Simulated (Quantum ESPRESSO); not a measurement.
# Cs3TlCl6: field gradients at the nuclei

```
Cs3TlCl6
1.0
    0.00000     5.88042     5.88042
    5.88042     0.00000     5.88042
    5.88042     5.88042     0.00000
Cs Tl Cl
3 1 6
Direct
  0.75000   0.75000   0.75000
  0.25000   0.25000   0.25000
  0.50000   0.50000   0.50000
  0.00000   0.00000   0.00000
  0.77682   0.22318   0.22318
  0.22318   0.77682   0.77682
  0.22318   0.77682   0.22318
  0.77682   0.22318   0.77682
  0.22318   0.22318   0.77682
  0.77682   0.77682   0.22318
```
The cell comes from the Materials Project (a computed structure). It is Cs3TlCl6 in Fm-3m; whether this form has been observed was not checked. Stability against distortions was not tested.

Convention: |Vzz| is the largest principal value, η_Q = (Vxx − Vyy)/Vzz, |C_Q| = |eQVzz/h|. Cores are frozen. Against all-electron runs on small test molecules, this scheme's |Vzz| missed by −3 to −9 % on Cl.

Quadrupole moments taken as inputs (sizes, barn, from the tables of PySCF and pymatgen): ¹³³Cs 0.00343, ³⁵Cl 0.0817.

Question: What do the calculations give at each independent site (field gradients by a PBE PAW density (pw.x of a modified build of Quantum ESPRESSO, JTH datasets) with the all-electron reconstruction of Petrilli and co-workers, 25 Ha, k-mesh 4×4×4 through Γ)?…

Answer: 
```json
[
 {"site": "Cs1 (atoms 1, 2)", "site symmetry": "-43m", "Vzz (a.u.)": "0", "η_Q": "–", "∣C_Q∣ (MHz)": "0 (¹³³Cs)"},
 {"site": "Cs2 (atom 3)", "site symmetry": "m-3m", "Vzz (a.u.)": "0", "η_Q": "–", "∣C_Q∣ (MHz)": "0 (¹³³Cs)"},
 {"site": "Tl (atom 4)", "site symmetry": "m-3m", "Vzz (a.u.)": "0", "η_Q": "–", "∣C_Q∣ (MHz)": "–"},
 {"site": "Cl (atoms 5, 6, 7, 8, 9, 10)", "site symmetry": "4mm", "Vzz (a.u.)": "1.323", "η_Q": "0.00", "∣C_Q∣ (MHz)": "25.4 (³⁵Cl)"}
]
```
